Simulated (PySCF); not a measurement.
Bonds broken one at a time in the series HS-X. All species are isolated molecules in the gas phase. One relaxed conformer stands for each flexible species; it need not be the lowest. Strings in code marks are SMILES.

The four lowest singlet excitations (Tamm–Dancoff). All values below come from PBE-D3(BJ)/def2-TZVP // B3LYP-D3(BJ)/def2-TZVP (PySCF). Excitations are Tamm–Dancoff values on a coarser integration grid. The basis has no diffuse functions, so Rydberg states are missing or too high.

```csv
state,energy (eV),wavelength (nm),oscillator strength
S1,5.24,237,0.003
S2,6.47,192,0.023
S3,6.60,188,0.022
S4,7.23,171,0.002
```

Problem. Name which member gives these states.
A) `O=C(O)S` (S–C–O–H torsion -180°, O–C–S–H torsion 180°)
B) `O=CS` (O–C–S–H torsion 0°)
C) `CCS` (C–C–S–H torsion 62°)
D) `C[Si](C)(C)S` (C–Si–S–H torsion 180°)

Solution. C, `CCS` (C–C–S–H torsion 62°)
